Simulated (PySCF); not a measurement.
Gas-phase reaction: 2 CH3F ⇌ CH2CF2 + 4 H

Computed with PySCF (xtb for GFN2) and rigid-rotor harmonic-oscillator thermochemistry at 1 bar. † marks an energy on the PBE0/def2-TZVP geometry and frequencies; other levels use their own. CCSD(T) freezes the core. 6-31G* has spherical d functions here. Open shells (unrestricted): H (multiplicity 2); the rest are closed-shell singlets. GFN2 has no spin-polarisation term. CCSD(T) isn't extrapolated to the basis-set limit; its ΔH°(298 K) is 937.1 kJ in def2-SVP and 983.2 kJ in def2-TZVPP. The harmonic model lacks anharmonicity and excited electronic states, which grow with temperature; levels with a mode under 35 cm⁻¹ are left out.

```tsv
level	ΔE electronic, kJ	ΔH°(298 K), kJ	ΔS°(298 K), J/K	ΔG°(2000 K), kJ
CCSD(T)/def2-TZVPP†	1076	983	278	315
GFN2-xTB	1263	1174	281	501
HF/6-31G*	882	780	277	110
r2SCAN/def2-TZVP†	1053	961	278	292
ωB97X-V/def2-TZVP†	1074	981	278	313
```
ΔH° is lowest at HF/6-31G* and highest at GFN2-xTB. No reference value is set beside these.
